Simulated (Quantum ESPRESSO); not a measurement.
# Quantum ESPRESSO run on In (I4/mmm, 1 atom in the cell): self-consistent single point

Level of theory: PBE, PseudoDojo standard norm-conserving (PBE) pseudopotentials (plane waves; Quantum ESPRESSO 7.5).

Input as run:

```fortran
&CONTROL
  calculation = 'scf',
  prefix = 'In',
  outdir = './work',
  pseudo_dir = './',
  tprnfor = .true.,
  tstress = .true.,
/
&SYSTEM
  ibrav = 7,
  A = 3.2594700000,
  C = 4.9858000000,
  nat = 1,
  ntyp = 1,
  ecutwfc = 70,
  occupations = 'smearing',
  smearing = 'fermi-dirac',
  degauss = 0.0099958,
/
&ELECTRONS
  conv_thr = 1.0d-9,
  mixing_beta = 0.3,
/
ATOMIC_SPECIES
In   114.8180  In.upf
ATOMIC_POSITIONS {angstrom}
In    0.0000000000    0.0000000000    0.0000000000
K_POINTS {automatic}
11 11 11  0 0 0
```

Output, abridged:

```
     G-vector sticks info
     --------------------
     sticks:   dense  smooth     PW     G-vecs:    dense   smooth      PW
     Sum         773     773    237                14133    14133    2421

     bravais-lattice index     =            7
     lattice parameter (alat)  =       6.1595  a.u.
     unit-cell volume          =     178.7292 (a.u.)^3
     number of atoms/cell      =            1
     number of atomic types    =            1
     number of electrons       =        13.00
     number of Kohn-Sham states=           11
     kinetic-energy cutoff     =      70.0000  Ry
     charge density cutoff     =     280.0000  Ry
     scf convergence threshold =      1.0E-09
     mixing beta               =       0.3000
     number of iterations used =            8  plain     mixing
     Exchange-correlation= PBE
                           (   1   4   3   4   0   0   0)

     crystal axes: (cart. coord. in units of alat)
               a(1) = (   0.500000  -0.500000   0.764818 )
               a(2) = (   0.500000   0.500000   0.764818 )
               a(3) = (  -0.500000  -0.500000   0.764818 )

     reciprocal axes: (cart. coord. in units 2 pi/alat)
               b(1) = (  1.000000 -1.000000  0.000000 )
               b(2) = (  0.000000  1.000000  0.653751 )
               b(3) = ( -1.000000  0.000000  0.653751 )

     ./In.upf
     Pseudo is Norm-conserving + core correction, Zval = 13.0
     Using radial grid of 1964 points,  6 beta functions with:

     atomic species   valence    mass     pseudopotential
     In               13.00   114.81800     In( 1.00)

     16 Sym. Ops., with inversion, found

   Cartesian axes

     site n.     atom                  positions (alat units)
         1        In     tau(   1) = (   0.0000000   0.0000000   0.0000000  )

     number of k points=   126  Fermi-Dirac smearing, width (Ry)=  0.0100

     Number of k-points >= 100: set verbosity='high' to print them.

     Dense  grid:    14133 G-vectors     FFT dimensions: (  36,  36,  36)

     Initial potential from superposition of free atoms

     starting charge      12.9961, renormalised to      13.0000

     Self-consistent Calculation

     iteration #  1     ecut=    70.00 Ry     beta= 0.30
     Davidson diagonalization with overlap
     ethr =  1.00E-02,  avg # of iterations =  4.0

     Threshold (ethr) on eigenvalues was too large:
     Diagonalizing with lowered threshold

     Davidson diagonalization with overlap
     ethr =  4.53E-05,  avg # of iterations =  4.4

     total energy              =    -132.90541256 Ry
     estimated scf accuracy    <       0.00619543 Ry

     iteration #  2     ecut=    70.00 Ry     beta= 0.30
     Davidson diagonalization with overlap
     ethr =  4.77E-05,  avg # of iterations =  1.0

     total energy              =    -132.90503554 Ry
     estimated scf accuracy    <       0.00171607 Ry

     iteration #  3     ecut=    70.00 Ry     beta= 0.30
     Davidson diagonalization with overlap
     ethr =  1.32E-05,  avg # of iterations =  2.0

     total energy              =    -132.90531187 Ry
     estimated scf accuracy    <       0.00016350 Ry

   [... 3 blocks of this kind left out ...]

     iteration #  7     ecut=    70.00 Ry     beta= 0.30
     Davidson diagonalization with overlap
     ethr =  9.29E-10,  avg # of iterations =  2.0

     total energy              =    -132.90532758 Ry
     estimated scf accuracy    <          2.5E-09 Ry

     iteration #  8     ecut=    70.00 Ry     beta= 0.30
     Davidson diagonalization with overlap
     ethr =  1.96E-11,  avg # of iterations =  3.6

     End of self-consistent calculation

     Number of k-points >= 100: set verbosity='high' to print the bands.

     the Fermi energy is    10.3670 ev

!    total energy              =    -132.90532758 Ry
     estimated scf accuracy    <          9.3E-10 Ry
     smearing contrib. (-TS)   =      -0.00217905 Ry
     internal energy E=F+TS    =    -132.90314853 Ry

     The total energy is F=E-TS. E is the sum of the following terms:
     one-electron contribution =     -33.89092853 Ry
     hartree contribution      =      27.70088612 Ry
     xc contribution           =     -40.07044716 Ry
     ewald contribution        =     -86.64265895 Ry

     convergence has been achieved in   8 iterations

     Forces acting on atoms (cartesian axes, Ry/au):

     atom    1 type  1   force =     0.00000000    0.00000000    0.00000000

     Total force =     0.000000     Total SCF correction =     0.000000

          total   stress  (Ry/bohr**3)                   (kbar)     P=       14.88
   0.00011288  -0.00000000   0.00000000           16.60       -0.00        0.00
   0.00000000   0.00011288  -0.00000000            0.00       16.60       -0.00
   0.00000000  -0.00000000   0.00007770            0.00       -0.00       11.43

   JOB DONE.
```

The run converged in 8 iterations.

The starting cell comes from a database of computed structures (which also holds hypothetical and non-ambient phases and stackings), without a prior relaxation at this level.

Cost on one core of a shared machine: roughly 30 s.
